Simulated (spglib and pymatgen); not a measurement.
# YbAlCu: a form to analyse

```
CELL_PARAMETERS angstrom
      7.09087     0.00000     0.00000
     -3.54544     6.14087     0.00000
      0.00000     0.00000     3.98198
ATOMIC_POSITIONS crystal
  Yb 0.41641 0.00000 0.50000
  Yb 0.58359 0.58359 0.50000
  Yb 0.00000 0.41641 0.50000
  Al 0.76491 0.00000 0.00000
  Al 0.23509 0.23509 0.00000
  Al 0.00000 0.76491 0.00000
  Cu 0.33333 0.66667 0.00000
  Cu 0.66667 0.33333 0.00000
  Cu 0.00000 0.00000 0.50000
```

### Question
Give it as an XYZ file.

### Answer

```xyz
9
Lattice="7.0909 0.0000 0.0000 -3.5454 6.1409 0.0000 0.0000 0.0000 3.9820" Properties=species:S:1:pos:R:3 pbc="T T T"
Yb     2.9527     0.0000     1.9910
Yb     2.0691     3.5838     1.9910
Yb    -1.4764     2.5571     1.9910
Al     5.4239     0.0000     0.0000
Al     0.8335     1.4437     0.0000
Al    -2.7119     4.6972     0.0000
Cu     0.0000     4.0939     0.0000
Cu     3.5454     2.0470     0.0000
Cu     0.0000     0.0000     1.9910
```

Structure: Materials Project mp-1078543, relaxed with DFT. Worked out with spglib and pymatgen to 0.01 Å.
